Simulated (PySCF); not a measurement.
Gas-phase reaction: 2 GaBr + Ga2F6 = 2 BrF + 4 GaF

Method: PySCF energies plus ideal-gas RRHO corrections (1 bar). † marks an energy on the PBE0/def2-TZVP geometry and frequencies; other levels use their own. 6-31G* has spherical d functions here. All species are closed-shell singlets. B3LYP is the form with VWN-RPA correlation. Br, Ga: all electrons, no relativistic terms. Ga2F6: computed as isolated molecules; such fragments, hydroxides, amides, oligomers or adducts are transient or little studied in the gas. The harmonic model lacks anharmonicity and excited electronic states, which grow with temperature; levels with a mode under 35 cm⁻¹ are left out. Soft modes under 120 cm⁻¹ make the harmonic entropy rough for Ga2F6.

ΔH° and ΔS° at 298 K: B3LYP/6-31G* 919 kJ, 438 J/K; B3LYP/def2-TZVP† 851 kJ, 437 J/K; BLYP/def2-TZVP† 762 kJ, 437 J/K.

Question: With the heat capacities included, give log10 K (1 bar) at 500, 800, 1200, 1600, 2500 K from B3LYP/6-31G*, B3LYP/def2-TZVP†, BLYP/def2-TZVP†.

Answer: 
| T (K) | B3LYP/6-31G* | B3LYP/def2-TZVP† | BLYP/def2-TZVP† |
|---|---|---|---|
| 500 | -73.3 | -66.2 | -56.9 |
| 800 | -37.6 | -33.2 | -27.4 |
| 1200 | -18.1 | -15.1 | -11.3 |
| 1600 | -8.4 | -6.2 | -3.3 |
| 2500 | 1.7 | 3.1 | 5.0 |
